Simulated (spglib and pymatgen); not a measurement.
BaSm2PtO5 structure problem

```cif
data_Ba2O10Pt2Sm4
_chemical_formula_sum 'Ba2 Sm4 Pt2 O10'
_space_group_name_H-M_alt 'P4/mbm'
_space_group_IT_number 127
_space_group_name_Hall '-P 4 2ab'
_cell_length_a 6.74426
_cell_length_b 6.74426
_cell_length_c 5.97855
_cell_angle_alpha 90.000
_cell_angle_beta 90.000
_cell_angle_gamma 90.000
loop_
_atom_site_label
_atom_site_type_symbol
_atom_site_symmetry_multiplicity
_atom_site_Wyckoff_symbol
_atom_site_fract_x
_atom_site_fract_y
_atom_site_fract_z
_atom_site_occupancy
Ba1 Ba 2 a 0.00000 0.00000 0.00000 1
Sm1 Sm 4 h 0.17447 0.32553 0.50000 1
Pt1 Pt 2 d 0.00000 0.50000 0.00000 1
O1 O 2 b 0.50000 0.50000 0.50000 1
O2 O 8 k 0.36081 0.13919 0.25724 1
```

Question: List the strongest reflections for Cu Kα radiation (λ = 1.54184 Å).

Answer: Simulated powder pattern, Cu Kα, λ = 1.54184 Å (kinematic, ideal powder, no thermal factors, no anomalous dispersion; the 30 strongest lines at most, above 1 %, up to 2θ = 90°):

```
2θ (°)  I/Imax (%)    hkl
------  ----------  -----
18.61           13  (110)
26.43          7.6  (200)
29.62           12  (210)
29.89           37  (002)
30.43          100  (201)
33.27           31  (211)
37.73           24  (220)
40.32          6.5  (202)
40.74          8.5  (221)
42.58           24  (212)
45.14           14  (311)
48.86           22  (222)
53.40           21  (203)
55.25          7.8  (213)
56.24          4.2  (410)
56.73           13  (401)
58.02          5.1  (330)
58.50          8.4  (411)
61.49          9.5  (420)
62.10          6.7  (004)
63.33          4.6  (402)
63.63          7.0  (421)
63.94          4.6  (313)
64.99          6.8  (412)
66.63          4.4  (332)
69.86           12  (422)
73.59          5.7  (403)
75.00          6.4  (224)
86.33          5.7  (205)
86.60          4.8  (600)
```

The structure is the DFT-relaxed one (GGA, GGA+U or r2SCAN) of Materials Project entry mp-9757. Analysis: spglib and pymatgen, 0.01 Å.
